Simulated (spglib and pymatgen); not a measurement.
Space group Fd-3m, origin choice 1 (No. 227); a = 11.5459 Å, b = 11.5459 Å, c = 11.5459 Å, α = 90.00°, β = 90.00°, γ = 90.00°

```tsv
atom	site	symmetry	x	y	z
Mg	48f	2.mm	0.0000	0.0000	0.1927
Ti	16d	.-3m	0.6250	0.6250	0.6250
Ni	32e	.3m	0.4203	0.4203	0.4203
```

Question: Decompose the zone-centre vibrations into irreducible representations and say which are IR or Raman active.

Answer: Point group m-3m, 24 atoms in the primitive cell, 72 modes. Γ = 2A1g + 2Eg + 3T1g + 5T2g + 3A2u + 3Eu + 7T1u + 4T2u. Acoustic: T1u. IR active: 6T1u. Raman active: 2A1g + 2Eg + 5T2g. Silent: 3T1g + 3A2u + 3Eu + 4T2u. (Labels as in phonopy's character tables, standard setting.)

The structure is the DFT-relaxed one (GGA, GGA+U or r2SCAN) of Materials Project entry mp-1191806. Worked out with spglib and pymatgen to 0.01 Å.
